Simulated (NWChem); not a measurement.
|  | SMILES | formula | geometry optimised at |
|---|---|---|---|
| A | [OH][InH][F] | InH2OF | PBE0/def2-SVP |
| B | [NH2][Cd][GeH3] | CdGeNH5 | PBE0/def2-SVP |
| C | ClBI | BHICl | PBE-D3(BJ)/def2-SVP |
| D | C[O][GaH][OH] | CH5GaO2 | PBE0/def2-SVP |

Question: Rank by static isotropic polarisability, lowest first, as NWChem gives it at PBE/def2-SVPD; def2 core potentials past Kr. Flexible species stand in one conformer each, which need not be the lowest.

Answer: A (41.5 bohr³), D (52.9 bohr³), C (67.0 bohr³), B (84.1 bohr³)
